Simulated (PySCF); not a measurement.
Gas-phase reaction: S₂ + 2 B ⇌ 2 BS

Energies from PySCF, thermal terms from the rigid-rotor harmonic-oscillator model, ideal gas at 1 bar. The comparison is the NASA 1993 polynomial table, which mixes measured and estimated data. After a fit of one offset per element over all species, the range-separated, M06-2X, PBE0/def2-QZVP and CCSD(T)/def2-TZVPP enthalpies, where run, lie to one side of the table for BS (+49 kJ/mol): a fault of the table's entry, another state or a shared error of the levels is possible; this was not checked at source. † marks an energy on the PBE0/def2-TZVP geometry and frequencies; other levels use their own. CCSD(T) freezes the core. 6-31G* has spherical d functions here. Open shells (unrestricted): S₂ (multiplicity 3), B (multiplicity 2), BS (multiplicity 2). Spin-orbit splitting is ignored; it lowers the true energy and changes the entropy of B. For this reaction the table lies outside the span of B3LYP, CCSD(T), M06-2X, MP2, PBE0, r2SCAN, ωB97M-V, ωB97X-V in their largest bases here; which side is off was not settled. CCSD(T) isn't extrapolated to the basis-set limit. The table's entry may be an old estimate for S₂, BS (not checked at source). Warning, large T1 diagnostic: BS (CCSD(T)/def2-TZVPP†). Warning, spin contamination: BS (CCSD(T)/def2-TZVPP†).

```
level                ΔH°(298 K), kJ
-------------------  --------------
table                        -762.2
CCSD(T)/def2-TZVPP†          -670.0
HF/6-31G*                    -611.3
M06-2X/def2-TZVP†            -713.1
PBE/def2-SVP                    ___
PBE0/def2-QZVP†                 ___
PBE0/def2-TZVP                  ___
```

### Question
Some entries are withheld; supply them.

### Answer

- PBE/def2-SVP, ΔH°(298 K), kJ: -759.5
- PBE0/def2-QZVP†, ΔH°(298 K), kJ: -701.2
- PBE0/def2-TZVP, ΔH°(298 K), kJ: -703.5
